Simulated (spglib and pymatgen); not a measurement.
Space group P2₁/m (No. 11); a = 6.425 Å, b = 5.312 Å, c = 11.384 Å, α = 90.00°, β = 96.01°, γ = 90.00°

| atom | site | symmetry | x | y | z |
|---|---|---|---|---|---|
| Ba | 2e | m | 0.3433 | 0.2500 | 0.0793 |
| Ba | 2e | m | 0.0946 | 0.2500 | 0.7036 |
| Lu | 2e | m | 0.3470 | 0.2500 | 0.4161 |
| B | 2e | m | 0.7894 | 0.2500 | 0.4312 |
| B | 2e | m | 0.3749 | 0.7500 | 0.2309 |
| Cl | 2e | m | 0.8519 | 0.2500 | 0.0886 |
| O | 4f | 1 | 0.2910 | 0.5199 | 0.2680 |
| O | 2e | m | 0.5178 | 0.7500 | 0.1476 |
| O | 4f | 1 | 0.6698 | 0.0288 | 0.4369 |
| O | 2e | m | 0.0041 | 0.7500 | 0.5873 |

Question: Compute the powder pattern for Cu Kα radiation (λ = 1.54184 Å).

Answer: Simulated powder pattern, Cu Kα, λ = 1.54184 Å (kinematic, ideal powder, no thermal factors, no anomalous dispersion; the 30 strongest lines at most, above 1 %, up to 2θ = 90°):

```json
[
 {"2θ (°)": "7.81", "d (Å)": "11.321", "I/Imax (%)": "35", "hkl": "(001)"},
 {"2θ (°)": "19.83", "d (Å)": "4.476", "I/Imax (%)": "13", "hkl": "(-1 0 2)"},
 {"2θ (°)": "21.76", "d (Å)": "4.085", "I/Imax (%)": "68", "hkl": "(110)"},
 {"2θ (°)": "22.04", "d (Å)": "4.033", "I/Imax (%)": "11", "hkl": "(102)"},
 {"2θ (°)": "23.65", "d (Å)": "3.763", "I/Imax (%)": "32", "hkl": "(111)"},
 {"2θ (°)": "26.14", "d (Å)": "3.409", "I/Imax (%)": "25", "hkl": "(-1 0 3)"},
 {"2θ (°)": "27.78", "d (Å)": "3.212", "I/Imax (%)": "14", "hkl": "(112)"},
 {"2θ (°)": "28.22", "d (Å)": "3.163", "I/Imax (%)": "20", "hkl": "(-2 0 1)"},
 {"2θ (°)": "29.03", "d (Å)": "3.076", "I/Imax (%)": "100", "hkl": "(013)"},
 {"2θ (°)": "29.84", "d (Å)": "2.994", "I/Imax (%)": "19", "hkl": "(201)"},
 {"2θ (°)": "31.17", "d (Å)": "2.869", "I/Imax (%)": "7.3", "hkl": "(-1 1 3)"},
 {"2θ (°)": "32.71", "d (Å)": "2.738", "I/Imax (%)": "12", "hkl": "(210)"},
 {"2θ (°)": "33.75", "d (Å)": "2.656", "I/Imax (%)": "33", "hkl": "(020)"},
 {"2θ (°)": "35.11", "d (Å)": "2.556", "I/Imax (%)": "21", "hkl": "(-2 1 2)"},
 {"2θ (°)": "37.76", "d (Å)": "2.382", "I/Imax (%)": "16", "hkl": "(212)"},
 {"2θ (°)": "42.44", "d (Å)": "2.130", "I/Imax (%)": "7.2", "hkl": "(300)"},
 {"2θ (°)": "43.18", "d (Å)": "2.095", "I/Imax (%)": "25", "hkl": "(-1 2 3)"},
 {"2θ (°)": "43.90", "d (Å)": "2.062", "I/Imax (%)": "9.7", "hkl": "(-2 1 4)"},
 {"2θ (°)": "44.55", "d (Å)": "2.034", "I/Imax (%)": "13", "hkl": "(-2 2 1)"},
 {"2θ (°)": "44.88", "d (Å)": "2.020", "I/Imax (%)": "7.1", "hkl": "(123)"},
 {"2θ (°)": "45.66", "d (Å)": "1.987", "I/Imax (%)": "8.2", "hkl": "(221)"},
 {"2θ (°)": "45.82", "d (Å)": "1.980", "I/Imax (%)": "7.4", "hkl": "(-3 1 1)"},
 {"2θ (°)": "48.23", "d (Å)": "1.887", "I/Imax (%)": "8.1", "hkl": "(006)"},
 {"2θ (°)": "52.01", "d (Å)": "1.758", "I/Imax (%)": "7.4", "hkl": "(-1 1 6)"},
 {"2θ (°)": "52.34", "d (Å)": "1.748", "I/Imax (%)": "7.9", "hkl": "(223)"},
 {"2θ (°)": "53.72", "d (Å)": "1.706", "I/Imax (%)": "8.2", "hkl": "(130)"},
 {"2θ (°)": "54.45", "d (Å)": "1.685", "I/Imax (%)": "11", "hkl": "(313)"},
 {"2θ (°)": "57.50", "d (Å)": "1.603", "I/Imax (%)": "12", "hkl": "(033)"},
 {"2θ (°)": "62.21", "d (Å)": "1.492", "I/Imax (%)": "7.9", "hkl": "(216)"},
 {"2θ (°)": "63.26", "d (Å)": "1.470", "I/Imax (%)": "7.6", "hkl": "(-4 1 3)"}
]
```

The structure is the DFT-relaxed one (GGA, GGA+U or r2SCAN) of Materials Project entry mp-1228639. By spglib and pymatgen, symprec 0.01 Å.
